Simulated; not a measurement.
A self-consistent single point of TiCl2 (P2_1/c, 12 atoms in the cell) with the unnamed code.

Method: PBE (plane waves, PAW; the unnamed code).

```xyz
12
Lattice="6.4218 0.0000 0.0000 0.0000 6.4980 0.0000 -1.0634 0.0000 6.5440" Properties=species:S:1:pos:R:3 pbc="T T T"
Ti     1.5471     0.2567     1.3631
Ti     4.3431     3.5057     1.9089
Ti     3.8114     6.2413     5.1809
Ti     1.0154     2.9923     4.6351
Cl     0.0830     2.1554     2.2557
Cl     5.8072     5.4044     1.0163
Cl     5.2754     4.3426     4.2883
Cl    -0.4487     1.0936     5.5277
Cl     2.3777     4.9183     3.1359
Cl     3.5125     1.6693     0.1361
Cl     2.9808     1.5797     3.4081
Cl     1.8460     4.8287     6.4078
```

Reference input (self-consistent single point, DFT, PBE, plane waves, default PAW files): kpoints.mp_grid.grid = 3 3 3; kpoints.mp_grid.shift = 0.5 0.5 0.5; hamiltonian.xc = pbe; hamiltonian.pseudopotentials = {kind: paw} (the program's default PAW files); scf.occupations.method = fermi_dirac; scf.occupations.width = 0.0037 Ry. This run's input differs from it in these lines:

Input for the unnamed code:
```diff
@@ -25,3 +25,3 @@
 scf:
-  occupations: { method: fermi_dirac, width: 0.0037 Ry }
+  occupations: { method: tetrahedron }
 output:
```

Output, abridged:

```
SCF iter   1: F=—  HF=-18646.337170 eV  |F-HF|=—  |Δ(HF+E_count)|=         —  Δρ=6.52e-3  dr2=4.70e-2  ethr=1.77e-3  ⟨swp⟩=6.0  Hψ=2483  notcnv=0
all-band conjugate gradients solve this SCF's bands
preconditioner: auto → Resta (q_TF=auto, 2.323 Å⁻¹)
SCF iter   2: F=—  HF=-18646.339217 eV  |F-HF|=—  |Δ(HF+E_count)|=   2.05e-3  Δρ=4.14e-3  dr2=1.50e-2  ethr=4.52e-5  ⟨swp⟩=2.0  Hψ=869  notcnv=0  defer=31
   [... lines left out ...]
SCF iter   9: F=—  HF=-18646.344196 eV  |F-HF|=—  |Δ(HF+E_count)|=   1.18e-6  Δρ=7.07e-6  dr2=1.45e-7  ethr=1.01e-9  ⟨swp⟩=2.1  Hψ=973  notcnv=0  defer=31
SCF iter  10: F=-18646.344197 eV  HF=-18646.344197 eV  |F-HF|=6.62e-9  |Δ(HF+E_count)|=   2.47e-7  Δρ=3.01e-6  dr2=1.75e-8  ethr=9.62e-11  ⟨swp⟩=4.8  Hψ=2018  notcnv=0
SCF 1, on 64 bands, converged in 10 iterations: F = -18646.344197 eV; the run's SCF on all bands comes behind
The result of the SCF on 64 bands, without a stress, told ahead of the SCF on all bands, whose result is the run's:
Stability not checked (fill_not_monotonic)
Free energy (F): -18646.344197 eV
Internal energy: -18646.344197 eV  (E = F + TS)
E sigma→0 (E₀):  -18646.344197 eV
Fermi energy:    7.599723 eV
--- Forces (eV/Å), atoms counted from 1 ---
  atom   1  Ti    -0.09081436     0.12607920    -0.43133961
  atom   2  Ti     0.09081436     0.12607920     0.43133961
  atom   3  Ti     0.09081436    -0.12607920     0.43133961
  atom   4  Ti    -0.09081436    -0.12607920    -0.43133961
  atom   5  Cl    -0.05675285    -0.05405507     0.02559752
  atom   6  Cl     0.05675285    -0.05405507    -0.02559752
   [... lines left out ...]
Crystal: 12 atoms, lattice volume = 273.073 Å³
Free energy (F): -18646.344197 eV
Fermi energy:    7.599730 eV
   [... lines left out ...]
  atom  12  Cl    -0.19436433     0.10337066    -0.10417770
--- Stress (GPa, compression-positive) ---
       -4.956009       0.000000      -0.699937
        0.000000      -6.116036       0.000000
       -0.699937       0.000000      -5.331293
  P = ⅓ Tr σ = -5.4678 GPa (-54.678 kbar)
  The stress holds the Pulay correction. Without it, at fixed plane waves, as pw.x and ABINIT print it: P = -5.4735 GPa
```

The run converged in 12 iterations. Against the reference run the free energy goes up by 10.1 meV/atom, the pressure goes from -5.29 to -5.47 GPa and the largest force goes from 0.446 to 0.458 eV/Å.

The starting cell was generated: these elements placed on a structure prototype, without a prior relaxation; it need not be a known phase or ordering of this composition. Its lattice was rescaled by a random factor within 2.5 % of one. Spin polarisation is off, so a magnetic state, if there is one, cannot be reached. With a pressure of about -5 GPa the cell is away from its equilibrium volume at this level. The unnamed code's pressure includes its estimate of the finite-basis (Pulay) stress.
